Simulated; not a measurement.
DFT, PBE, plane waves, the program's default PAW files: unreconstructed Si(100) slab of 8 layers, 1x1, C adatom, atoms displaced (Si8C), unrelaxed, 9 atoms. Basis and mesh were picked for this test and aren't claimed converged.

- cell: 3.84, 3.84, 21.10 Å; 90, 90, 90°
- distance to the nearest atom: 1.97 to 2.35 Å
- task: single point
- k mesh: 6×6×1
- hamiltonian.xc: pbe
- kind of files: paw
- scf.occupations.method: fermi_dirac
- scf.occupations.width: 0.05 eV
- scf.initial_density.chi_scale: 0.1
- output.forces: true
- binding of workers (--pin): off
- k-point pools (--kpoint-pools): 1
- memory maximum (--max-ram): 8GiB
- accuracy: medium (default)
- basis.precision: auto (default)
- basis.xc_grid: 2 (default)
- scf.eigensolver.kind: auto (default)
- scf.convergence.dr2_threshold: 1e-07 (default)
- scf.lower_state_search: light (default)
- k-points after symmetry: 20
- bands at the start: 27
- electrons: 36
- plane waves at Γ: 6143
- cutoff (eV): 420
- FFT grid: 27×27×144
- symmetry operations: 1

One run each.

All on 4 threads. Base settings, kept where nothing else is said: scf.mixing.algorithm = auto (default), scf.mixing.preconditioner = auto (default), scf.algorithm = auto (default) (scf.mixing.beta, scf.mixing.ndim, scf.mixing.q_tf not set). The settings tried:…
- scf.mixing.preconditioner = local_kerker
- scf.mixing.algorithm = broyden, scf.mixing.beta = 1
- scf.mixing.algorithm = anderson, scf.mixing.ndim = 1
- scf.mixing.algorithm = broyden, scf.mixing.preconditioner = kerker
- scf.mixing.preconditioner = kerker
- scf.mixing.algorithm = broyden, scf.mixing.beta = 0.7
- scf.mixing.ndim = 16
- scf.mixing.algorithm = broyden, scf.mixing.preconditioner = none
- the base settings
- scf.mixing.algorithm = anderson, scf.mixing.ndim = 4
- scf.algorithm = direct_min
- scf.mixing.algorithm = anderson, scf.mixing.ndim = 16
- scf.mixing.algorithm = msr1
- scf.mixing.preconditioner = none
- scf.mixing.algorithm = broyden
- scf.mixing.algorithm = anderson
- scf.mixing.preconditioner = ldos
- scf.mixing.algorithm = broyden, scf.mixing.beta = 0.3
- scf.mixing.algorithm = broyden, scf.mixing.preconditioner = kerker, scf.mixing.q_tf = 1.5 1/Å
- scf.mixing.preconditioner = kerker_dos
- scf.mixing.algorithm = broyden, scf.mixing.preconditioner = kerker, scf.mixing.q_tf = 0.5 1/Å
- scf.mixing.algorithm = broyden, scf.mixing.beta = 0.1
- scf.mixing.ndim = 4

### Question
Predict which of these converge in the fewest SCF iterations (all cycles of the run, searches included).

### Answer
Fewest SCF iterations (all cycles of the run, searches included): scf.algorithm = direct_min (9). Most among those that reach the base run's result: scf.mixing.algorithm = broyden, scf.mixing.beta = 0.1 (35). No count from: scf.mixing.algorithm = anderson, scf.mixing.ndim = 1 (unfinished when stopped at the time that we allowed, after 33 SCF iterations (all cycles of the run, searches included)). All the others converged.

| setting | SCF iterations (all cycles of the run, searches included) | applications of H to a band | end |
|---|---|---|---|
| scf.algorithm = direct_min | 9 | 74046 | converged |
| scf.mixing.algorithm = broyden | 14 | 22947 | converged |
| scf.mixing.algorithm = broyden, scf.mixing.beta = 0.7 | 14 | 18225 | converged |
| scf.mixing.algorithm = broyden, scf.mixing.beta = 1 | 14 | 22947 | converged |
| scf.mixing.algorithm = anderson | 15 | 24868 | converged |
| scf.mixing.algorithm = anderson, scf.mixing.ndim = 4 | 15 | 25229 | converged |
| scf.mixing.algorithm = anderson, scf.mixing.ndim = 16 | 15 | 23233 | converged |
| the base settings | 16 | 23149 | converged |
| scf.mixing.algorithm = msr1 | 16 | 23149 | converged |
| scf.mixing.preconditioner = ldos | 16 | 23149 | converged |
| scf.mixing.algorithm = broyden, scf.mixing.beta = 0.3 | 16 | 17274 | converged |
| scf.mixing.algorithm = broyden, scf.mixing.preconditioner = kerker, scf.mixing.q_tf = 0.5 1/Å | 16 | 33376 | converged |
| scf.mixing.ndim = 4 | 17 | 24025 | converged |
| scf.mixing.ndim = 16 | 18 | 24295 | converged |
| scf.mixing.preconditioner = local_kerker | 19 | 30290 | converged |
| scf.mixing.algorithm = broyden, scf.mixing.preconditioner = none | 21 | 49878 | converged |
| scf.mixing.preconditioner = none | 23 | 53321 | converged |
| scf.mixing.preconditioner = kerker | 23 | 21751 | converged |
| scf.mixing.preconditioner = kerker_dos | 23 | 20983 | converged |
| scf.mixing.algorithm = broyden, scf.mixing.preconditioner = kerker | 24 | 22824 | converged |
| scf.mixing.algorithm = broyden, scf.mixing.preconditioner = kerker, scf.mixing.q_tf = 1.5 1/Å | 24 | 24016 | converged |
| scf.mixing.algorithm = broyden, scf.mixing.beta = 0.1 | 35 | 30160 | converged |

An iteration's cost differs between solvers, so these counts don't give the time.

Keys are those of the program.
